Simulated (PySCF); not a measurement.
AlF, triplet, at a GFN2-xTB geometry (such geometries of metal compounds can be far from the true shape) (the spin is typed, not shown lowest); CCSD(T)/aug-cc-pVDZ run with PySCF.

PySCF was given this input:
```python
from pyscf import gto, scf, cc

mol = gto.Mole()
mol.atom = '''
    Al   -0.000000   -0.000000   -0.688634
    F     0.000000    0.000000    0.994694
'''
mol.basis = 'aug-cc-pvdz'
mol.charge = 0
mol.spin = 2
mol.verbose = 4
mol.build()

mf = scf.UHF(mol)
mf.kernel()

mycc = cc.CCSD(mf, frozen=5)
mycc.kernel()
et = mycc.ccsd_t()
print('E(CCSD(T)) = %.10f' % (mycc.e_tot + et))
mf.analyze()
```

Output, abridged:

```
PySCF version 2.14.0

[INPUT] verbose = 4
[INPUT] num. atoms = 2
[INPUT] num. electrons = 22
[INPUT] charge = 0
[INPUT] spin (= nelec alpha-beta = 2S) = 2
[INPUT] symmetry False subgroup None
[INPUT] Mole.unit = angstrom
[INPUT] Symbol           X                Y                Z      unit          X                Y                Z       unit  Magmom
[...]
nuclear repulsion = 36.7805523805462
number of shells = 16
number of NR pGTOs = 85
number of NR cGTOs = 50
basis = aug-cc-pvdz
ecp = {}

******** <class 'pyscf.scf.uhf.UHF'> ********
method = UHF
initial guess = minao
damping factor = 0
level_shift factor = 0
DIIS = <class 'pyscf.scf.diis.CDIIS'>
diis_start_cycle = 1
diis_space = 8
diis_damp = 0
SCF conv_tol = 1e-09
SCF conv_tol_grad = None
SCF max_cycles = 50
direct_scf = True
direct_scf_tol = 1e-13
number electrons alpha = 12  beta = 10
Set gradient conv threshold to 3.16228e-05
init E= -341.201628981531

cycle= 1 E= -341.232718177681  delta_E= -0.0311  |g|= 0.352  |ddm|= 1.02
cycle= 2 E= -341.319768250077  delta_E= -0.0871  |g|= 0.243  |ddm|= 0.643
cycle= 3 E= -341.345343324786  delta_E= -0.0256  |g|= 0.0435  |ddm|= 0.175
cycle= 4 E= -341.350531507064  delta_E= -0.00519  |g|= 0.0163  |ddm|= 0.149
cycle= 5 E= -341.35142257152  delta_E= -0.000891  |g|= 0.00575  |ddm|= 0.0724
cycle= 6 E= -341.3514966696  delta_E= -7.41e-05  |g|= 0.00237  |ddm|= 0.0188
cycle= 7 E= -341.35150752566  delta_E= -1.09e-05  |g|= 0.000738  |ddm|= 0.00715
cycle= 8 E= -341.351508564725  delta_E= -1.04e-06  |g|= 0.000229  |ddm|= 0.00201
cycle= 9 E= -341.351508660413  delta_E= -9.57e-08  |g|= 6.67e-05  |ddm|= 0.000673
cycle= 10 E= -341.35150866812  delta_E= -7.71e-09  |g|= 1.52e-05  |ddm|= 0.000169
cycle= 11 E= -341.351508668508  delta_E= -3.88e-10  |g|= 3.22e-06  |ddm|= 4.21e-05
Extra cycle  E= -341.351508668525  delta_E= -1.76e-11  |g|= 1.62e-06  |ddm|= 5.68e-06
converged SCF energy = -341.351508668525  <S^2> = 2.001035  2S+1 = 3.0006899

******** <class 'pyscf.cc.uccsd.UCCSD'> ********
CC2 = 0
CCSD nocc = (np.int64(7), np.int64(5)), nmo = (45, 45)
frozen orbitals 5
max_cycle = 50
direct = 0
conv_tol = 1e-07
conv_tol_normt = 1e-06
diis_space = 6
diis_start_cycle = 0
diis_start_energy_diff = 1e+09
Init t2, MP2 energy = -0.234185887262156
Init E_corr(UCCSD) = -0.234185887265292
cycle = 1  E_corr(UCCSD) = -0.230026587802231  dE = 0.00415929946  norm(t1,t2) = 0.0756894
cycle = 2  E_corr(UCCSD) = -0.236735168168067  dE = -0.00670858037  norm(t1,t2) = 0.0246334
[...]
E(UCCSD) = -341.589058935986  E_corr = -0.237550267460849
E(CCSD(T)) = -341.5948002770
Total Energy =                        -341.351508668525184
[...]
[...]
To work with the spin densities directly, `use mulliken_meta_spin()` only printing them here.

 ** Mulliken spin pop alpha/beta on meta-lowdin orthogonal AOs **
 ** Mulliken Spin Density (per AO)  **
spin_pop of  0 Al 1s        0.00002
spin_pop of  0 Al 2s        0.00074
spin_pop of  0 Al 3s        0.79780
spin_pop of  0 Al 4s        0.00084
spin_pop of  0 Al 5s        0.00003
spin_pop of  0 Al 2px      -0.00001
spin_pop of  0 Al 2py       0.00000
spin_pop of  0 Al 2pz       0.00001
spin_pop of  0 Al 3px       0.06022
spin_pop of  0 Al 3py       0.88226
spin_pop of  0 Al 3pz       0.15737
spin_pop of  0 Al 4px       0.00019
spin_pop of  0 Al 4py       0.00138
spin_pop of  0 Al 4pz       0.00113
spin_pop of  0 Al 5px       0.00011
spin_pop of  0 Al 5py       0.00045
spin_pop of  0 Al 5pz       0.00120
spin_pop of  0 Al 3dxy      0.00045
spin_pop of  0 Al 3dyz      0.01610
spin_pop of  0 Al 3dz^2     0.00144
spin_pop of  0 Al 3dxz      0.00091
spin_pop of  0 Al 3dx2-y2    0.00157
spin_pop of  0 Al 4dxy      0.00029
spin_pop of  0 Al 4dyz      0.01395
spin_pop of  0 Al 4dz^2     0.00084
spin_pop of  0 Al 4dxz      0.00086
spin_pop of  0 Al 4dx2-y2    0.00102
spin_pop of  1 F 1s       -0.00000
spin_pop of  1 F 2s        0.00418
spin_pop of  1 F 3s        0.00009
spin_pop of  1 F 4s        0.00026
spin_pop of  1 F 2px      -0.00370
spin_pop of  1 F 2py       0.02016
spin_pop of  1 F 2pz       0.03019
spin_pop of  1 F 3px       0.00027
spin_pop of  1 F 3py       0.00661
spin_pop of  1 F 3pz       0.00053
spin_pop of  1 F 4px      -0.00004
spin_pop of  1 F 4py      -0.00010
spin_pop of  1 F 4pz      -0.00015
spin_pop of  1 F 3dxy     -0.00000
spin_pop of  1 F 3dyz      0.00003
spin_pop of  1 F 3dz^2     0.00009
spin_pop of  1 F 3dxz      0.00001
spin_pop of  1 F 3dx2-y2   -0.00000
spin_pop of  1 F 4dxy      0.00000
spin_pop of  1 F 4dyz      0.00034
spin_pop of  1 F 4dz^2     0.00005
spin_pop of  1 F 4dxz     -0.00000
spin_pop of  1 F 4dx2-y2    0.00000
 ** Mulliken Spin Density (per atom)  **
spin density of  0 Al =      1.94117
spin density of  1 F =      0.05883
 ** Mulliken pop alpha/beta on meta-lowdin orthogonal AOs **
 ** Mulliken pop       alpha | beta **
In total            12.00000 | 10.00000
 ** Mulliken atomic charges   ( Nelec_alpha | Nelec_beta ) **
charge of  0Al =      0.62717  (     7.15700      5.21583 )
charge of  1F =     -0.62717  (     4.84300      4.78417 )
Dipole moment(X, Y, Z, Debye):  0.00000, -0.00000, -2.13042
```
